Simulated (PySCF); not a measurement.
Gas-phase reaction: MoO₂(OH)₂ = MoO₃ + H₂O

Energies from PySCF (xtb for GFN2), thermal terms from the rigid-rotor harmonic-oscillator model, ideal gas at 1 bar. † marks an energy on the PBE0/def2-TZVP geometry and frequencies; other levels use their own. CCSD(T) freezes the core. All species are closed-shell singlets. Mo: scalar-relativistic def2 core potential, no spin-orbit coupling. CCSD(T) isn't extrapolated to the basis-set limit. Strong static correlation: MoO₃. Warning, large T1 diagnostic: MoO₂(OH)₂, MoO₃ (CCSD(T)/def2-SVP†). Warning, point group unlike the PBE0 one: MoO₂(OH)₂ (GFN2-xTB).

GFN2-xTB gives ΔH°(298 K) = 390 kJ.

Problem. What do CCSD(T)/def2-SVP†, M06-2X/def2-TZVP†, LDA/def2-TZVP† give?

Solution. CCSD(T)/def2-SVP†: 290 kJ; M06-2X/def2-TZVP†: 314 kJ; LDA/def2-TZVP†: 330 kJ. For scale, ΔH°(298 K) is 390 kJ at this level, 311 kJ at ωB97M-V/def2-TZVP†, and runs from 254 to 390 kJ over the 18 levels computed († marks an energy on the PBE0/def2-TZVP geometry).
